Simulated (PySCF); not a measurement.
Gas-phase reaction: InCl3 + F2 ⇌ InCl + 2 ClF

Method: PySCF energies (xtb for GFN2) plus ideal-gas RRHO corrections (1 bar). † marks an energy on the PBE0/def2-TZVP geometry and frequencies; other levels use their own. MP2 and CCSD(T) freeze the core. All species are closed-shell singlets. In: scalar-relativistic def2 core potential, no spin-orbit coupling. MP2 isn't extrapolated to the basis-set limit; its ΔH°(298 K) is 255.7 kJ in def2-SVP and 196.2 kJ in def2-TZVPP. CCSD(T) isn't extrapolated to the basis-set limit; its ΔH°(298 K) is 235.2 kJ in def2-SVP and 194.2 kJ in def2-TZVPP. The harmonic model lacks anharmonicity and excited electronic states, which grow with temperature; levels with a mode under 35 cm⁻¹ are left out. Soft modes under 120 cm⁻¹ make the harmonic entropy rough for InCl3.

```json
[
 {"level": "BLYP/def2-TZVP†", "ΔE electronic, kJ": "124", "ΔH°(298 K), kJ": "121", "ΔS°(298 K), J/K": "141", "ΔG°(1000 K), kJ": "-15"},
 {"level": "CCSD(T)/def2-SVP†", "ΔE electronic, kJ": "238", "ΔH°(298 K), kJ": "235", "ΔS°(298 K), J/K": "141", "ΔG°(1000 K), kJ": "98"},
 {"level": "GFN2-xTB", "ΔE electronic, kJ": "93", "ΔH°(298 K), kJ": "92", "ΔS°(298 K), J/K": "134", "ΔG°(1000 K), kJ": "-38"},
 {"level": "MP2/def2-TZVPP†", "ΔE electronic, kJ": "199", "ΔH°(298 K), kJ": "196", "ΔS°(298 K), J/K": "141", "ΔG°(1000 K), kJ": "59"},
 {"level": "PBE/def2-SVP", "ΔE electronic, kJ": "198", "ΔH°(298 K), kJ": "195", "ΔS°(298 K), J/K": "140", "ΔG°(1000 K), kJ": "60"},
 {"level": "PBE/def2-TZVP†", "ΔE electronic, kJ": "160", "ΔH°(298 K), kJ": "157", "ΔS°(298 K), J/K": "141", "ΔG°(1000 K), kJ": "20"},
 {"level": "PBE0/def2-SVP†", "ΔE electronic, kJ": "219", "ΔH°(298 K), kJ": "216", "ΔS°(298 K), J/K": "141", "ΔG°(1000 K), kJ": "80"},
 {"level": "PBE0/def2-TZVP", "ΔE electronic, kJ": "183", "ΔH°(298 K), kJ": "180", "ΔS°(298 K), J/K": "141", "ΔG°(1000 K), kJ": "43"},
 {"level": "r2SCAN/def2-TZVP†", "ΔE electronic, kJ": "202", "ΔH°(298 K), kJ": "199", "ΔS°(298 K), J/K": "141", "ΔG°(1000 K), kJ": "63"},
 {"level": "LDA/def2-TZVP†", "ΔE electronic, kJ": "175", "ΔH°(298 K), kJ": "172", "ΔS°(298 K), J/K": "141", "ΔG°(1000 K), kJ": "36"}
]
```
ΔH° is lowest at GFN2-xTB and highest at CCSD(T)/def2-SVP†. No reference value is set beside these.
